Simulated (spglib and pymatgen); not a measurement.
LaAlNi: orthorhombic, a = 7.1603 Å, b = 4.1958 Å, c = 15.8812 Å, α = 90.00°, β = 90.00°, γ = 90.00°.

Give the spacings of the planes (-1 3 0) and (213) and the angle between them.

d(-1 3 0) = 1.373 Å, d(213) = 2.422 Å, angle between normals 64.1°; both lie in the zone [9 3 -7].

Compute d for (130) and (3 0 -1) and their interplanar angle.

d(130) = 1.373 Å, d(3 0 -1) = 2.360 Å, angle between normals 79.1°; both lie in the zone [-3 1 -9].

Give the spacings of the planes (2 2 -1) and (-1 0 1) and the angle between them.

d(2 2 -1) = 1.798 Å, d(-1 0 1) = 6.528 Å, angle between normals 120.3°; both lie in the zone [2 -1 2].

The structure is the DFT-relaxed one (GGA, GGA+U or r2SCAN) of Materials Project entry mp-1211364. Worked out with spglib and pymatgen to 0.01 Å.
